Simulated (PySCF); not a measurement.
Gas-phase reaction: 3 Sn2O2 + 2 SO3 ⇌ 6 SnO2 + 2 S

Method: PySCF energies (xtb for GFN2) plus ideal-gas RRHO corrections (1 bar). † marks an energy on the PBE0/def2-TZVP geometry and frequencies; other levels use their own. CCSD(T) freezes the core. Open shells (unrestricted): S (multiplicity 3, electronic degeneracy 9); the rest are closed-shell singlets. GFN2 has no spin-polarisation term. Spin-orbit splitting is ignored; it lowers the true energy and changes the entropy of S. B3LYP is the form with VWN-RPA correlation. Sn: scalar-relativistic def2 core potential, no spin-orbit coupling. Sn2O2, SnO2: computed as isolated molecules; such fragments, hydroxides, amides, oligomers or adducts are transient or little studied in the gas. CCSD(T) isn't extrapolated to the basis-set limit; its ΔH°(298 K) is 2007.8 kJ in def2-SVP and 2189.6 kJ in def2-TZVPP. The harmonic model lacks anharmonicity and excited electronic states, which grow with temperature; levels with a mode under 35 cm⁻¹ are left out. Warning, large T1 diagnostic: SnO2 (CCSD(T)/def2-SVP†).

ΔH° and ΔS° at 298 K: B3LYP/def2-TZVP† 2242 kJ, 421 J/K; BLYP/def2-TZVP† 2026 kJ, 421 J/K; CCSD(T)/def2-SVP† 2008 kJ, 421 J/K; GFN2-xTB 2121 kJ, 438 J/K.

Question: With the heat capacities included, give log10 K (1 bar) at 600, 800, 1000, 1200, 1400 K from B3LYP/def2-TZVP†, BLYP/def2-TZVP†, CCSD(T)/def2-SVP†, GFN2-xTB.

Answer: 
```tsv
T (K)	B3LYP/def2-TZVP†	BLYP/def2-TZVP†	CCSD(T)/def2-SVP†	GFN2-xTB
600	-172.9	-154.1	-152.5	-161.6
800	-123.9	-109.8	-108.6	-115.3
1000	-94.5	-83.2	-82.2	-87.5
1200	-74.8	-65.4	-64.6	-68.9
1400	-60.8	-52.7	-52.0	-55.7
```
